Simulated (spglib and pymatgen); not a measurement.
```cif
data_Mo18Pr3S24
_chemical_formula_sum 'Pr3 Mo18 S24'
_space_group_name_H-M_alt 'R-3 :H'
_space_group_IT_number 148
_space_group_name_Hall '-R 3'
_cell_length_a 9.17139
_cell_length_b 9.17139
_cell_length_c 11.52733
_cell_angle_alpha 90.000
_cell_angle_beta 90.000
_cell_angle_gamma 120.000
loop_
_atom_site_label
_atom_site_type_symbol
_atom_site_symmetry_multiplicity
_atom_site_Wyckoff_symbol
_atom_site_fract_x
_atom_site_fract_y
_atom_site_fract_z
_atom_site_occupancy
Pr1 Pr 3 a 0.00000 0.00000 0.00000 1
Mo1 Mo 18 f 0.01571 0.17422 0.40408 1
S1 S 6 c 0.00000 0.00000 0.24414 1
S2 S 18 f 0.00204 0.37600 0.25045 1
```

**Question.** List the strongest reflections for neutron radiation (λ = 1.5401 Å).

**Answer.** Simulated powder pattern, neutron, λ = 1.5401 Å (kinematic, ideal powder, no thermal factors, coherent scattering alone; the 30 strongest lines at most, above 1 %, up to 2θ = 90°):

| 2θ (°) | d (Å) | I/Imax (%) | hkl |
|---|---|---|---|
| 13.52 | 6.540 | 82 | (1 0 -1 1) |
| 19.00 | 4.665 | 14 | (0 1 -1 2) |
| 19.33 | 4.586 | 10 | (1 1 -2 0) |
| 30.74 | 2.905 | 25 | (3 -1 -2 1)+(2 1 -3 1) |
| 33.62 | 2.663 | 47 | (3 -2 -1 2)+(1 2 -3 2) |
| 40.71 | 2.214 | 33 | (0 1 -1 5) |
| 41.70 | 2.164 | 55 | (4 -3 -1 1)+(1 3 -4 1) |
| 43.48 | 2.079 | 42 | (2 1 -3 4)+(3 -1 -2 4) |
| 43.95 | 2.058 | 24 | (3 1 -4 2)+(4 -1 -3 2) |
| 46.05 | 1.969 | 100 | (2 2 -4 3)+(4 -2 -2 3) |
| 47.26 | 1.921 | 24 | (0006) |
| 50.66 | 1.800 | 15 | (5 -2 -3 1)+(3 2 -5 1) |
| 52.21 | 1.750 | 11 | (1 3 -4 4)+(4 -3 -1 4) |
| 52.62 | 1.737 | 31 | (5 -3 -2 2)+(2 3 -5 2) |
| 60.00 | 1.540 | 38 | (3 2 -5 4)+(5 -2 -3 4) |
| 63.06 | 1.473 | 23 | (4 -2 -2 6)+(2 2 -4 6) |
| 65.90 | 1.416 | 12 | (6 -1 -5 1) |
| 71.14 | 1.324 | 36 | (6 0 -6 0) |
| 71.44 | 1.319 | 24 | (4 -3 -1 7)+(1 3 -4 7) |
| 72.13 | 1.308 | 11 | (5 0 -5 5) |
| 72.71 | 1.299 | 16 | (3 -2 -1 8)+(1 2 -3 8) |
| 74.52 | 1.272 | 12 | (2 5 -7 0)+(5 2 -7 0) |
| 78.81 | 1.213 | 26 | (1 5 -6 5)+(6 -5 -1 5) |
| 79.37 | 1.206 | 12 | (3 1 -4 8)+(4 -1 -3 8) |
| 79.47 | 1.205 | 16 | (1 6 -7 1)+(7 -6 -1 1) |
| 85.89 | 1.130 | 18 | (5 -3 -2 8)+(2 3 -5 8) |
| 87.05 | 1.118 | 36 | (2 2 -4 9)+(4 -2 -2 9) |
| 87.53 | 1.113 | 28 | (5 3 -8 2)+(8 -3 -5 2) |
| 89.01 | 1.099 | 19 | (8 -4 -4 3)+(4 4 -8 3) |
| 89.89 | 1.090 | 32 | (0 6 -6 6)+(6 0 -6 6) |

The structure is the DFT-relaxed one (GGA, GGA+U or r2SCAN) of Materials Project entry mp-1104449. (spglib and pymatgen; tolerance 0.01 Å.)
